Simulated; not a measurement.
# Structural relaxation of ThCu2P2 (P-3m1) (375 atoms), part 2 of 2

How does ThCu2P2 (P-3m1) (375 atoms) relax, and what do bonds, charges and levels look like afterwards?

Kohn-Sham DFT, PBE, PAW (set soft_2), plane waves.

The cell: 75 Th, 150 Cu and 150 P. The main run has no spin polarisation. The Brillouin zone is sampled at Γ only, in a cell whose shortest periodic width is 17 Å. No spin–orbit coupling is included.

So far. Step 3 (Relaxation): The relaxation changed the energy by -5.19 meV/atom, and atoms moved by 0.038 Å r.m.s., 0.09 Å at most.

## 5. Single point at the relaxed geometry

One more single point at the end of the walk gives the fuller output and checks the residual forces.

Contents of input.yaml:

```yaml
crystal:
  lattice:
    - [20.14, 0.0, 0.0]
    - [-10.07, 17.44175, 0.0]
    - [0.0, 0.0, 19.407]
  atoms:
    - { symbol: Th, position: [1.0e-05, 6.0e-05, 0.99986] }
    - { symbol: Cu, position: [0.06648, 0.13305, 0.21298] }
    - { symbol: Cu, position: [0.13337, 0.06677, 0.12008] }
    - { symbol: P, position: [0.06664, 0.13342, 0.08927] }
    - { symbol: P, position: [0.13315, 0.0664, 0.24386] }
    - { symbol: Th, position: [0.99977, 0.99972, 0.33323] }
    - { symbol: Cu, position: [0.06671, 0.13347, 0.54634] }
    - { symbol: Cu, position: [0.13318, 0.06649, 0.45344] }
    - { symbol: P, position: [0.06646, 0.13315, 0.42254] }
    - { symbol: P, position: [0.13342, 0.06681, 0.57717] }
    - { symbol: Th, position: [3.0e-05, 8.0e-05, 0.66648] }
    - { symbol: Cu, position: [0.06658, 0.13332, 0.87968] }
    - { symbol: Cu, position: [0.13332, 0.06669, 0.78668] }
    - { symbol: P, position: [0.06676, 0.13345, 0.75591] }
    - { symbol: P, position: [0.13334, 0.06674, 0.91048] }
    - { symbol: Th, position: [0.99992, 0.20005, 0.99988] }
    - { symbol: Cu, position: [0.06649, 0.33312, 0.21305] }
    - { symbol: Cu, position: [0.13334, 0.26681, 0.12012] }
    - { symbol: P, position: [0.06658, 0.3334, 0.08927] }
    - { symbol: P, position: [0.13314, 0.2664, 0.24387] }
    - { symbol: Th, position: [0.99973, 0.19975, 0.33322] }
    - { symbol: Cu, position: [0.06669, 0.33346, 0.54647] }
    - { symbol: Cu, position: [0.13316, 0.26655, 0.45346] }
    - { symbol: P, position: [0.06641, 0.33314, 0.42265] }
    - { symbol: P, position: [0.13334, 0.26677, 0.57723] }
    - { symbol: Th, position: [0.0001, 0.20008, 0.66658] }
    - { symbol: Cu, position: [0.06671, 0.33359, 0.87962] }
    - { symbol: Cu, position: [0.13351, 0.26684, 0.78672] }
    - { symbol: P, position: [0.06678, 0.33343, 0.75584] }
    - { symbol: P, position: [0.13318, 0.2667, 0.91047] }
    - { symbol: Th, position: [1.0, 0.4001, 0.99991] }
    - { symbol: Cu, position: [0.06648, 0.53317, 0.21307] }
    [... 337 atom lines left out ...]
    - { symbol: P, position: [0.93338, 0.8668, 0.57711] }
    - { symbol: Th, position: [0.80003, 0.80012, 0.66658] }
    - { symbol: Cu, position: [0.86664, 0.93344, 0.87973] }
    - { symbol: Cu, position: [0.93352, 0.86682, 0.78665] }
    - { symbol: P, position: [0.86674, 0.93344, 0.75595] }
    - { symbol: P, position: [0.93327, 0.86676, 0.91047] }
kpoints:
  mp_grid: { grid: [1, 1, 1] }
hamiltonian:
  xc: pbe
scf:
  occupations: { method: fermi_dirac, width: 0.05 }
output:
  forces: true
  stress: true
  populations: true
  dos:
    method: { smearing: { sigma: 0.15 } }
    de: 0.1
    projected: { site_lists: { Cu: [Cu], P: [P], Th: [Th] } }
  eigenvalues: true
  write_density: true
  write_potential: true
  volumetric_format: npy
  elf: true
```

On the command line:

```console
dft run input.yaml --threads 5 --pin off --max-ram 81920MiB --backend cuda --events-out ev --progress --plain --runs-dir out
```

Numbers of over 12 decimals in the logs are rounded to 6 here.

What it wrote:

```text
[...]
GPU FFT provider: cuFFT
GPU libraries: cuBLAS 13.8.2, cuFFT 12.4.0, cuSOLVER 12.3.4
Crystal: 375 atoms, lattice volume = 6817.230 Å³
Basis set: ecut = 420 eV, 133295 PW (Γ), exchange–correlation on 270×270×270 points (8 copies of the dense FFT grid, shifted against one another)
Bands: 2700, of which v1, the nominal top of the filled ones, is band 2250 counted from 1 (2249 counted from 0)
Symmetry: 1 space group operations
[...]
k-points: 1
[...]
GPU buffer pool allocated for 2460375 grid points (all kernels)
[...]
SCF iter   1: F=—  HF=-2099948.021253 eV  |F-HF|=—  |Δ(HF+E_count)|=         —  Δρ=1.66e-3  dr2=1.05e-1  ethr=1.77e-3  ⟨swp⟩=7.0  Hψ=10975  notcnv=0  defer=25
[...]
SCF iter  10: F=-2099948.185472 eV  HF=-2099948.185472 eV  |F-HF|=2.79e-9  |Δ(HF+E_count)|=   1.26e-8  Δρ=2.31e-7  dr2=5.83e-9  ethr=2.22e-12  ⟨swp⟩=15.0  Hψ=20785  notcnv=0
SCF 1 converged in 10 iterations: F = -2099948.185472 eV  dr2 = 5.83e-9
[...]
SCF converged after 10 iterations
Free energy (F): -2099948.185472 eV
[...]
Internal energy: -2099948.061391 eV  (E = F + TS)
E sigma→0 (E₀):  -2099948.123432 eV
Entropy (-TS):   -0.124081 eV (-0.331 meV/atom)
Fermi energy:    13.153433 eV
[...]
--- Forces (eV/Å), atoms counted from 1 ---
  atom   1  Th    -0.00405877     0.00204222     0.00144762
  atom   2  Cu    -0.00239210     0.00063590     0.00095023
  atom   3  Cu    -0.00285852    -0.00118576     0.00382986
  atom   4  P     -0.00127989    -0.00081211    -0.00187689
  atom   5  P     -0.00033218    -0.00520275    -0.00621319
  atom   6  Th     0.00527529     0.00715210    -0.00606570
  atom   7  Cu     0.00252398    -0.00065991    -0.00522738
  atom   8  Cu    -0.00161177    -0.00378837    -0.00011140
  atom   9  P      0.00521814    -0.00270962     0.00678275
  atom  10  P     -0.00202713     0.00243315    -0.00050570
  atom  11  Th     0.00172091     0.00285294     0.00078162
  atom  12  Cu     0.00035799     0.00342364    -0.00496737
  atom  13  Cu     0.00192841     0.00459002     0.00628964
  atom  14  P      0.00239448    -0.00108861     0.00120755
[...]
atom 374  P     -0.00308296    -0.00168461    -0.00082788
  atom 375  P      0.00376582    -0.00006984    -0.00501356
  max |Σ_I F_I| component: 1.23e-5 eV/Å
--- Stress (GPa, compression-positive) ---
       -0.162593       0.001924      -0.006852
        0.001924      -0.164478      -0.003088
       -0.006852      -0.003088       0.614484
  P = ⅓ Tr σ = 0.0958 GPa (0.958 kbar)
--- Band table (eV) ---
[...]
--- Löwdin populations: 375 sites ---
  site symbol       q [e]
     0     Th     11.9332
     1     Cu     18.3336
     2     Cu     18.3335
[...]
374      P      5.5148
  spilling = 0.006168 (of n_electrons = 4500.000000)
```

The job ended after 23 s (1 × NVIDIA H100 80GB HBM3 with 5 threads of AMD EPYC 7R13 (Zen 3), shared host; peak memory 5.3 GiB).

That memory is the host's; the program planned up to 39.3 GiB on the GPU.

The run gave:

* free energy: -2099948.1855 eV
* free energy per atom: -5599.8618 eV/atom
* SCF cycles: 10
* pressure: 0.0958 GPa
* r.m.s. force component: 0.00403 eV/Å
* longest force: 0.01647 eV/Å
* Fermi energy: 13.15 eV
* spacing of highest filled and lowest empty level: 0.3082 eV
* levels partly filled by over 2 per cent: 8
* spilling of the projection: 0.006168

Löwdin charges by element (they lack the spilled electrons, 0.074 e an atom on average):

```tsv
element	coordination	atoms	mean charge (e)	spread	least	most
Cu	all	150	0.666	1.0e-4	0.666	0.667
P	all	150	-0.515	2.0e-4	-0.515	-0.514
Th	all	75	0.0666	3.0e-4	0.0657	0.0674
```

Density of states as counts of states in windows of 1 eV (from the Fermi level), total and the larger projections:

```tsv
from (eV)	to (eV)	total	Cu d	P p	Th f	Th d	P s
-14	-13	0.0	0.0	0.0	0.0	0.0	0.0
-13	-12	1.7	0.0	0.0	0.0	0.0	0.7
-12	-11	63.1	1.0	1.6	0.2	4.8	32.5
-11	-10	221.2	11.2	3.4	1.9	24.0	147.1
-10	-9	13.9	1.0	0.1	0.2	0.4	10.8
-9	-7	0.0	0.0	0.0	0.0	0.0	0.0
-7	-6	10.4	1.1	4.8	0.0	1.6	0.1
-6	-5	237.1	42.6	110.1	2.6	27.0	5.4
-5	-4	395.9	206.0	137.6	4.4	25.9	1.9
-4	-3	807.6	652.7	96.7	5.5	31.2	3.8
-3	-2	534.7	391.0	71.1	6.5	40.2	6.3
-2	-1	276.2	108.8	96.3	12.2	39.7	5.5
-1	0	139.2	39.3	61.0	16.3	14.7	1.3
0	1	138.3	13.2	19.0	32.6	55.0	3.7
1	2	441.6	10.7	22.9	275.3	81.6	3.9
```

Between -26 and -14 eV lie 450 more states.

The stored curve holds about 3151 of the 4500 electrons; the rest, give or take the few that broadening carries across the Fermi level, lie in deeper levels below its range.

The levels nearest the highest filled one (over half full), pooled over k-points and spins:

```tsv
level less the highest filled one (eV)	occupation
-0.373	2
-0.373	2
-0.372	2
-0.372	2
-2.0e-4	1.85
0	1.85
0.308	0.051
0.308	0.05
0.309	0.05
0.309	0.05
0.309	0.05
0.309	0.05
```

Valence density in the ac plane at fractional y = 0.066, with atoms of Cu and P within 0.2 Å of it. It is the smooth field of the valence electrons, not physical close to the nuclei.

Values in e/Å³, 13 rows by 16 columns, each cell a mean:
```
 0  0  0  0  0  0  0  0  0  0  0  0  0  0  0  0
 0  0  0  0  0  0  0  0  0  0  0  0  0  0  0  0
 1 14  1  0  1 14  1  0  0 14  1  0  1 14  1  0
 0  1  0  0  0  1  0  0  0  1  0  0  0  1  0  0
 0  0  0  0  0  0  0  0  0  0  0  0  0  0  0  0
 0  1  0  0  0  1  0  0  0  1  0  0  0  1  0  0
 0  7  1  0  1  7  0  0  0  7  1  0  0  7  1  0
 0  7  1  0  1  7  0  0  0  7  1  0  0  7  1  0
 0  0  0  0  0  0  0  0  0  0  0  0  0  0  0  0
 0  0  0  0  0  0  0  0  0  0  0  0  0  0  0  0
 0  1  0  0  0  1  0  0  0  1  0  0  0  1  0  0
 1 14  1  0  1 13  1  0  0 13  1  0  1 13  1  0
 0  0  0  0  0  0  0  0  0  0  0  0  0  0  0  0
```
Columns run along a (16.0 Å, from fractional 0.07 to 0.86 of the cell), rows up along c (19.4 Å). Atoms in or near the plane, at fractional coordinates: Cu at (0.13, 0.12), P at (0.13, 0.24), Cu at (0.13, 0.45), P at (0.13, 0.58), Cu at (0.13, 0.79), P at (0.13, 0.91), Cu at (0.33, 0.12), P at (0.33, 0.24), Cu at (0.33, 0.45), P at (0.33, 0.58), Cu at (0.33, 0.79), P at (0.33, 0.91), Cu at (0.53, 0.12), P at (0.53, 0.24) and more.

ELF in the ac plane at fractional y = 0.066, with atoms of Cu and P within 0.2 Å of it. It is the smooth field of the valence electrons, not physical close to the nuclei.

Values, 13 rows by 16 columns, each cell a mean:
```
0.28 0.35 0.60 0.58 0.29 0.34 0.60 0.59 0.29 0.33 0.60 0.59 0.30 0.32 0.60 0.60
0.23 0.36 0.49 0.53 0.25 0.34 0.50 0.54 0.25 0.33 0.50 0.52 0.27 0.31 0.51 0.53
0.35 0.29 0.35 0.26 0.34 0.30 0.34 0.27 0.34 0.30 0.33 0.28 0.33 0.31 0.31 0.30
0.41 0.34 0.20 0.21 0.40 0.35 0.20 0.20 0.40 0.35 0.20 0.21 0.38 0.36 0.20 0.20
0.31 0.28 0.52 0.44 0.30 0.28 0.51 0.46 0.30 0.28 0.50 0.46 0.30 0.28 0.49 0.48
0.28 0.44 0.50 0.60 0.31 0.42 0.52 0.60 0.31 0.41 0.53 0.58 0.34 0.38 0.55 0.58
0.23 0.22 0.35 0.29 0.23 0.23 0.35 0.30 0.23 0.23 0.34 0.31 0.23 0.23 0.33 0.32
0.49 0.41 0.29 0.26 0.48 0.42 0.28 0.26 0.48 0.43 0.28 0.26 0.46 0.44 0.27 0.26
0.33 0.24 0.33 0.27 0.31 0.25 0.32 0.28 0.31 0.25 0.31 0.28 0.30 0.26 0.30 0.29
0.27 0.43 0.52 0.60 0.30 0.41 0.53 0.60 0.30 0.40 0.54 0.58 0.33 0.37 0.56 0.59
0.19 0.25 0.45 0.42 0.20 0.24 0.45 0.43 0.20 0.24 0.44 0.43 0.21 0.23 0.44 0.44
0.48 0.38 0.35 0.28 0.46 0.40 0.34 0.28 0.46 0.41 0.33 0.29 0.44 0.42 0.32 0.30
0.35 0.27 0.21 0.19 0.34 0.28 0.20 0.19 0.34 0.28 0.20 0.20 0.32 0.29 0.20 0.20
```
Columns run along a (16.0 Å, from fractional 0.00 to 0.79 of the cell), rows up along c (19.4 Å). Atoms in or near the plane, at fractional coordinates: Cu at (0.13, 0.12), P at (0.13, 0.24), Cu at (0.13, 0.45), P at (0.13, 0.58), Cu at (0.13, 0.79), P at (0.13, 0.91), Cu at (0.33, 0.12), P at (0.33, 0.24), Cu at (0.33, 0.45), P at (0.33, 0.58), Cu at (0.33, 0.79), P at (0.33, 0.91), Cu at (0.53, 0.12), P at (0.53, 0.24) and more.

Mean Löwdin charges: Cu +0.67, P -0.51, Th +0.07 e (they miss 0.62 % of the electrons, so they add up to more than the cell's charge). Just under the Fermi level the largest share is P p (40 % of the projected weight), just over it Th d (60 % of the projected weight).

The surroundings of P50, picked at random, nearest first, numbered as they follow in the input and with coordinates relative to it.

```tsv
atom	x	y	z	distance (Å)	bonds	Löwdin charge (e)
P50	0.00	0.00	0.00	0.00	7	-0.51
Cu32	0.00	-2.32	-0.60	2.40	4	0.67
Cu47	-2.01	1.16	-0.60	2.40	4	0.67
Cu122	2.02	1.16	-0.60	2.40	4	0.67
Cu48	0.00	0.01	-2.40	2.40	4	0.67
Th126	2.01	-1.16	1.73	2.90	6	0.07
Th141	0.00	2.33	1.73	2.90	6	0.07
Th51	-2.01	-1.16	1.73	2.90	6	0.07
P34	0.00	-2.32	-3.00	3.79	7	-0.52
P124	2.01	1.17	-3.00	3.80	7	-0.52
P49	-2.02	1.17	-3.00	3.80	7	-0.52
P35	2.01	-3.49	0.00	4.03	7	-0.52
P65	-2.01	3.49	0.00	4.03	7	-0.51
```

The column of bonds counts only the pairs Cu-P within 2.83 Å, P-Th within 3.66 Å; other neighbours, such as metal atoms beside each other in a compound, aren't counted, and periodic images can show an atom twice.

## 6. A changed input

The input is spoilt on purpose; the run shows how that looks.

Contents of input.yaml:

```yaml
crystal:
  lattice:
    - [20.14, 0.0, 0.0]
    - [-10.07, 17.44175, 0.0]
    - [0.0, 0.0, 19.407]
  atoms:
    [... the 375 atom lines of step 2 ...]
kpoints:
  mp_grid: { grid: [1, 1, 1] }
hamiltonian:
  xc: pbe
scf:
  occupations: { method: fermi_dirac, width: 0.05 }
  mixing: { algorithm: anderson, beta: 0.001, ndim: 1 }
  max_iter: 80
output:
  forces: true
```

What it wrote:

```text
Engine: dft, x86_64-unknown-linux-gnu
Pseudopotentials: kind: paw
Pseudopotential: Th, paw, valence charge 12, recommended cutoff 420 eV (normal), Th.paw
Pseudopotential: Cu, paw, valence charge 19, recommended cutoff 420 eV (normal), Cu.paw
Pseudopotential: P, paw, valence charge 5, recommended cutoff 420 eV (normal), P.paw
[... 5 lines on functional and potentials left out ...]
device memory: the entry about to start is reckoned to put 37.5 GiB on a device that reports 78.6 GiB free
GPU FFT provider: cuFFT
GPU libraries: cuBLAS 13.8.2, cuFFT 12.4.0, cuSOLVER 12.3.4
Crystal: 375 atoms, lattice volume = 6817.230 Å³
Basis set: ecut = 420 eV, 133295 PW (Γ), exchange–correlation on 270×270×270 points (8 copies of the dense FFT grid, shifted against one another)
Bands: 2625, of which v1, the nominal top of the filled ones, is band 2250 counted from 1 (2249 counted from 0)
Symmetry: 1 space group operations
Space group: P1 (ITA 1), of the structure as read, at distance tolerance 1.9e-4 Å
k-points: 1
[... 7 lines on functional and potentials left out ...]
Initial density: superposition of atomic densities (neutral atoms: chi_scale 0, normalization atom), corrected by the library's trained network
Initial wavefunctions: pseudopotential atomic-orbital guess
GPU buffer pool allocated for 2460375 grid points (all kernels)
GPU transforms: local potential and band sums: pruned to the plane-wave sphere, on 135×135×135
Functional: x = pbe(κ = 0.804, μ = 0.219515), c = pbe(β = 0.066725)
SCF iter   1: F=—  HF=-2099946.074201 eV  |F-HF|=—  |Δ(HF+E_count)|=         —  Δρ=1.69e-3  dr2=1.54e-1  ethr=1.77e-3  ⟨swp⟩=10.0  Hψ=11110  notcnv=0
preconditioner: auto → LDOS  [insulator: Δε(μ)=0.363 eV  Ē_g=7.550 eV  σ=0.050 eV  W_gap=0.94  n_scr=1904 (ndim 1)  ℏωp=25.2 eV  f_vac=0.013  D(μ)=6.28/eV (n_scr^D=8)  ε∞_Penn≈12.2  β=0.001 kept]
SCF iter   2: F=—  HF=-2099946.154853 eV  |F-HF|=—  |Δ(HF+E_count)|=   8.07e-2  Δρ=1.71e-3  dr2=1.60e-1  ethr=3.43e-6  ⟨swp⟩=4.0  Hψ=7441  notcnv=0  defer=5
SCF iter   3: F=—  HF=-2099946.172574 eV  |F-HF|=—  |Δ(HF+E_count)|=   1.77e-2  Δρ=1.71e-3  dr2=1.59e-1  ethr=3.43e-6  ⟨swp⟩=1.0  Hψ=2471  notcnv=0  defer=5
SCF iter   4: F=—  HF=-2099946.187398 eV  |F-HF|=—  |Δ(HF+E_count)|=   1.48e-2  Δρ=1.71e-3  dr2=1.58e-1  ethr=3.43e-6  ⟨swp⟩=1.0  Hψ=2471  notcnv=0  defer=2
automatic band count: iteration 4 solves 2608 bands in place of 2625: the levels show a gap, and the empty bands left out lie too high to hold charge; the band table lists the bands solved (type scf.n_extra_bands for more)
SCF iter   5: F=—  HF=-2099946.202341 eV  |F-HF|=—  |Δ(HF+E_count)|=   1.49e-2  Δρ=1.70e-3  dr2=1.58e-1  ethr=3.43e-6  ⟨swp⟩=1.0  Hψ=2471  notcnv=0  defer=2
SCF iter   6: F=—  HF=-2099946.217248 eV  |F-HF|=—  |Δ(HF+E_count)|=   1.49e-2  Δρ=1.70e-3  dr2=1.57e-1  ethr=3.43e-6  ⟨swp⟩=1.0  Hψ=2471  notcnv=0  defer=2
SCF iter   7: F=—  HF=-2099946.232193 eV  |F-HF|=—  |Δ(HF+E_count)|=   1.49e-2  Δρ=1.70e-3  dr2=1.56e-1  ethr=3.43e-6  ⟨swp⟩=1.0  Hψ=2471  notcnv=0  defer=2
SCF iter   8: F=—  HF=-2099946.247115 eV  |F-HF|=—  |Δ(HF+E_count)|=   1.49e-2  Δρ=1.70e-3  dr2=1.56e-1  ethr=3.43e-6  ⟨swp⟩=1.0  Hψ=2471  notcnv=0  defer=2
SCF iter   9: F=—  HF=-2099946.261996 eV  |F-HF|=—  |Δ(HF+E_count)|=   1.49e-2  Δρ=1.69e-3  dr2=1.55e-1  ethr=3.43e-6  ⟨swp⟩=1.0  Hψ=2471  notcnv=0  defer=2
SCF iter  10: F=—  HF=-2099946.276909 eV  |F-HF|=—  |Δ(HF+E_count)|=   1.49e-2  Δρ=1.69e-3  dr2=1.54e-1  ethr=3.43e-6  ⟨swp⟩=1.0  Hψ=2471  notcnv=0  defer=2
[...]
SCF iter  28: F=—  HF=-2099946.307629 eV  |F-HF|=—  |Δ(HF+E_count)|=   1.49e-2  Δρ=1.65e-3  dr2=1.44e-1  ethr=3.20e-6  ⟨swp⟩=1.0  Hψ=2471  notcnv=0  defer=2
SCF iter  29: F=—  HF=-2099946.322557 eV  |F-HF|=—  |Δ(HF+E_count)|=   1.49e-2  Δρ=1.65e-3  dr2=1.43e-1  ethr=3.19e-6  ⟨swp⟩=1.0  Hψ=2471  notcnv=0  defer=2
SCF iter  30: F=—  HF=-2099946.337503 eV  |F-HF|=—  |Δ(HF+E_count)|=   1.49e-2  Δρ=1.65e-3  dr2=1.43e-1  ethr=3.18e-6  ⟨swp⟩=1.0  Hψ=2471  notcnv=0  defer=2
SCF iter  31: F=—  HF=-2099946.352371 eV  |F-HF|=—  |Δ(HF+E_count)|=   1.49e-2  Δρ=1.65e-3  dr2=1.42e-1  ethr=3.17e-6  ⟨swp⟩=2.0  Hψ=2486  notcnv=0  defer=2
SCF iter  32: F=—  HF=-2099946.197658 eV  |F-HF|=—  |Δ(HF+E_count)|=   1.55e-1  Δρ=1.64e-3  dr2=1.42e-1  ethr=2.22e-8  ⟨swp⟩=1.0  Hψ=6922  notcnv=0
Mixer restart at iter 32: flushing history
automatic band count: iteration 32 solves 2625 bands in place of 2608: the mixing has stalled, and the SCF is to minimise its free energy, so it keeps every band
iteration 32: the SCF's residuals had fallen too slowly under its mixing. It goes on by minimising its free energy, and can end on another state than longer mixing would; under `scf.algorithm: density_mixing` no SCF does so, but by `scf.convergence.dm_fallback`
SCF iter  33: F=—  HF=-2099946.256829 eV  |F-HF|=—  |Δ(HF+E_count)|=   5.92e-2  Δρ=7.72e-4  dr2=7.54e-2  ethr=2.22e-8  ⟨swp⟩=18.0  Hψ=22245  notcnv=0
SCF iter  34: F=—  HF=-2099946.241934 eV  |F-HF|=—  |Δ(HF+E_count)|=   1.49e-2  Δρ=1.92e-4  dr2=9.99e-3  ethr=2.22e-8  ⟨swp⟩=6.0  Hψ=11045  notcnv=0
SCF iter  35: F=—  HF=-2099946.241008 eV  |F-HF|=—  |Δ(HF+E_count)|=   9.26e-4  Δρ=8.57e-5  dr2=2.02e-3  ethr=2.22e-8  ⟨swp⟩=5.0  Hψ=8763  notcnv=0
SCF iter  36: F=—  HF=-2099946.240828 eV  |F-HF|=—  |Δ(HF+E_count)|=   1.80e-4  Δρ=3.00e-5  dr2=3.08e-4  ethr=2.22e-8  ⟨swp⟩=4.0  Hψ=7146  notcnv=0
Error: SIGTERM received: cancelled by the caller after 36 completed SCF iterations
```

Wall time 71 s (1 × NVIDIA H100 80GB HBM3 with 5 threads); peak memory 6.6 GiB.

That memory is the host's; the program planned up to 37.5 GiB on the GPU.

Residual by cycle:

cycle, log10 residual and a bar from the least value:
```
        1       -0.8 ##############################
        4       -0.8 ##############################
        7       -0.8 ##############################
       11       -0.8 ##############################
       14       -0.8 ##############################
       17       -0.8 ##############################
       20       -0.8 ##############################
       23       -0.8 ##############################
       26       -0.8 ##############################
       30       -0.8 ##############################
       33       -1.1 ##########################
       36       -3.5
```

The run was cut off at its time limit.

After 36 cycles the residual stands at 3.1e-4.

The program's message: “Error: SIGTERM received: cancelled by the caller after 36 completed SCF iterations”

The change made on purpose: scf.mixing.algorithm = "anderson", scf.mixing.beta = 0.001 and scf.mixing.ndim = 1.

## 7. Results

* energy change in the relaxation: -5.186 meV/atom
* r.m.s. displacement: 0.038 Å
* largest displacement: 0.09 Å
* free energy per atom: -5599.8618 eV/atom
* density: 7.692 g/cm³
* pressure: 0.0958 GPa
* r.m.s. force component: 0.00403 eV/Å
* spacing of highest filled and lowest empty level: 0.3082 eV
* wall time of the 4 DFT runs: 2.4 min

In words: Relaxation lowers the energy by 5.19 meV/atom and moves atoms by 0.038 Å r.m.s.; the r.m.s. force component goes from 0.19 to 0.0040 eV/Å, the pressure goes from 0.37 to 0.096 GPa, and the level spacing from 0.354 to 0.308 eV. By the final cutoffs no bond was broken or made. The r.m.s. move is of the size of the random displacements put into the start (0.035 Å r.m.s. in three dimensions). From the first step to the last the energy fell by 1.945 eV, and the largest move was 0.09 Å (P14). The P-Th bonds change most in mean length: from 2.890 Å (spread 0.029) to 2.901 Å (spread 0.001). With the cutoffs above, all Cu atoms have 4, all P atoms have 7 and all Th atoms have 6 bonded neighbours. The highest filled and lowest empty levels differ by 0.308 eV at Γ alone; the mesh holds the band edges only if they fold onto it, so the gap at this level can be narrower or closed. 8 levels are partly filled, by over 2 %, under the smearing.

[Logs are printed without paths, hosts, clocks, repeated set-up lines and the standing remarks that a program may print on its own settings, such as how far it seeks lower states.]

[Hosts, paths, dates, database ids (printed as entryN), source tags and the programs' standing remarks are cut or masked in the printed files.]
